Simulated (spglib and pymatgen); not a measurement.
# Hf5Si3 structure problem

Here is the system:

```yaml
crystal:
  lattice:
    - [7.85042, 0.00000, 0.00000]
    - [-3.92521, 6.79866, 0.00000]
    - [0.00000, 0.00000, 5.47632]
  atoms:
    - { symbol: Hf, position: [0.00000, 0.74697, 0.75000] }
    - { symbol: Hf, position: [0.00000, 0.25303, 0.25000] }
    - { symbol: Hf, position: [0.25303, 0.00000, 0.25000] }
    - { symbol: Hf, position: [0.74697, 0.00000, 0.75000] }
    - { symbol: Hf, position: [0.25303, 0.25303, 0.75000] }
    - { symbol: Hf, position: [0.74697, 0.74697, 0.25000] }
    - { symbol: Hf, position: [0.33333, 0.66667, 0.50000] }
    - { symbol: Hf, position: [0.66667, 0.33333, 0.50000] }
    - { symbol: Hf, position: [0.66667, 0.33333, 0.00000] }
    - { symbol: Hf, position: [0.33333, 0.66667, 0.00000] }
    - { symbol: Si, position: [0.39070, 0.00000, 0.75000] }
    - { symbol: Si, position: [0.60930, 0.00000, 0.25000] }
    - { symbol: Si, position: [0.39070, 0.39070, 0.25000] }
    - { symbol: Si, position: [0.60930, 0.60930, 0.75000] }
    - { symbol: Si, position: [0.00000, 0.39070, 0.75000] }
    - { symbol: Si, position: [0.00000, 0.60930, 0.25000] }
```

Task: Determine the space group and list the independent atoms.

Result: Hexagonal, point group 6/mmm, Pearson symbol hP16; the primitive cell holds 16 atoms. Sites, in one of the equivalent choices of origin:

Space group P6₃/mcm (No. 193); a = b = 7.850 Å, c = 5.476 Å, α = β = 90.00°, γ = 120.00°

```
atom  site  symmetry       x       y       z
----  ----  --------  ------  ------  ------
Hf      6g       m2m  0.2530  0.2530  0.7500
Hf      4d       3.2  0.3333  0.6667  0.0000
Si      6g       m2m  0.3907  0.3907  0.2500
```

The structure is the DFT-relaxed one (GGA, GGA+U or r2SCAN) of Materials Project entry mp-15965. Worked out with spglib and pymatgen to 0.01 Å.
